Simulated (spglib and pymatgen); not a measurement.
Space group I-42m (No. 121); a = 11.673 Å, b = 11.673 Å, c = 10.626 Å, α = 90.00°, β = 90.00°, γ = 90.00°

| atom | site | symmetry | x | y | z |
|---|---|---|---|---|---|
| Tl | 4e | 2.mm | 0.0000 | 0.0000 | 0.3424 |
| Tl | 4d | -4.. | 0.0000 | 0.5000 | 0.2500 |
| Hg | 8f | .2. | 0.0000 | 0.2767 | 0.0000 |
| As | 8i | ..m | 0.2518 | 0.2518 | 0.2707 |
| S | 16j | 1 | 0.1224 | 0.3245 | 0.4092 |
| S | 8i | ..m | 0.1300 | 0.1300 | 0.1564 |

Q: List all atoms of the conventional cell.

A: 48 atoms, in fractional coordinates:

```json
[
 {"atom": "Tl", "x": "0.0000", "y": "0.0000", "z": "0.3424"},
 {"atom": "Tl", "x": "0.0000", "y": "0.0000", "z": "0.6576"},
 {"atom": "Tl", "x": "0.5000", "y": "0.5000", "z": "0.1576"},
 {"atom": "Tl", "x": "0.5000", "y": "0.5000", "z": "0.8424"},
 {"atom": "Tl", "x": "0.0000", "y": "0.5000", "z": "0.2500"},
 {"atom": "Tl", "x": "0.0000", "y": "0.5000", "z": "0.7500"},
 {"atom": "Tl", "x": "0.5000", "y": "0.0000", "z": "0.2500"},
 {"atom": "Tl", "x": "0.5000", "y": "0.0000", "z": "0.7500"},
 {"atom": "Hg", "x": "0.0000", "y": "0.2767", "z": "0.0000"},
 {"atom": "Hg", "x": "0.0000", "y": "0.7233", "z": "0.0000"},
 {"atom": "Hg", "x": "0.2233", "y": "0.5000", "z": "0.5000"},
 {"atom": "Hg", "x": "0.2767", "y": "0.0000", "z": "0.0000"},
 {"atom": "Hg", "x": "0.5000", "y": "0.2233", "z": "0.5000"},
 {"atom": "Hg", "x": "0.5000", "y": "0.7767", "z": "0.5000"},
 {"atom": "Hg", "x": "0.7233", "y": "0.0000", "z": "0.0000"},
 {"atom": "Hg", "x": "0.7767", "y": "0.5000", "z": "0.5000"},
 {"atom": "As", "x": "0.2482", "y": "0.2482", "z": "0.7707"},
 {"atom": "As", "x": "0.2482", "y": "0.7518", "z": "0.2293"},
 {"atom": "As", "x": "0.2518", "y": "0.2518", "z": "0.2707"},
 {"atom": "As", "x": "0.2518", "y": "0.7482", "z": "0.7293"},
 {"atom": "As", "x": "0.7482", "y": "0.2518", "z": "0.7293"},
 {"atom": "As", "x": "0.7482", "y": "0.7482", "z": "0.2707"},
 {"atom": "As", "x": "0.7518", "y": "0.2482", "z": "0.2293"},
 {"atom": "As", "x": "0.7518", "y": "0.7518", "z": "0.7707"},
 {"atom": "S", "x": "0.1224", "y": "0.3245", "z": "0.4092"},
 {"atom": "S", "x": "0.1224", "y": "0.6755", "z": "0.5908"},
 {"atom": "S", "x": "0.1755", "y": "0.3776", "z": "0.9092"},
 {"atom": "S", "x": "0.1755", "y": "0.6224", "z": "0.0908"},
 {"atom": "S", "x": "0.3245", "y": "0.1224", "z": "0.4092"},
 {"atom": "S", "x": "0.3245", "y": "0.8776", "z": "0.5908"},
 {"atom": "S", "x": "0.3776", "y": "0.1755", "z": "0.9092"},
 {"atom": "S", "x": "0.3776", "y": "0.8245", "z": "0.0908"},
 {"atom": "S", "x": "0.6224", "y": "0.1755", "z": "0.0908"},
 {"atom": "S", "x": "0.6224", "y": "0.8245", "z": "0.9092"},
 {"atom": "S", "x": "0.6755", "y": "0.1224", "z": "0.5908"},
 {"atom": "S", "x": "0.6755", "y": "0.8776", "z": "0.4092"},
 {"atom": "S", "x": "0.8245", "y": "0.3776", "z": "0.0908"},
 {"atom": "S", "x": "0.8245", "y": "0.6224", "z": "0.9092"},
 {"atom": "S", "x": "0.8776", "y": "0.3245", "z": "0.5908"},
 {"atom": "S", "x": "0.8776", "y": "0.6755", "z": "0.4092"},
 {"atom": "S", "x": "0.1300", "y": "0.1300", "z": "0.1564"},
 {"atom": "S", "x": "0.1300", "y": "0.8700", "z": "0.8436"},
 {"atom": "S", "x": "0.3700", "y": "0.3700", "z": "0.6564"},
 {"atom": "S", "x": "0.3700", "y": "0.6300", "z": "0.3436"},
 {"atom": "S", "x": "0.6300", "y": "0.3700", "z": "0.3436"},
 {"atom": "S", "x": "0.6300", "y": "0.6300", "z": "0.6564"},
 {"atom": "S", "x": "0.8700", "y": "0.1300", "z": "0.8436"},
 {"atom": "S", "x": "0.8700", "y": "0.8700", "z": "0.1564"}
]
```

Coordinates from mp-1191338 of the Materials Project (computed, not measured). Worked out with spglib and pymatgen to 0.01 Å.
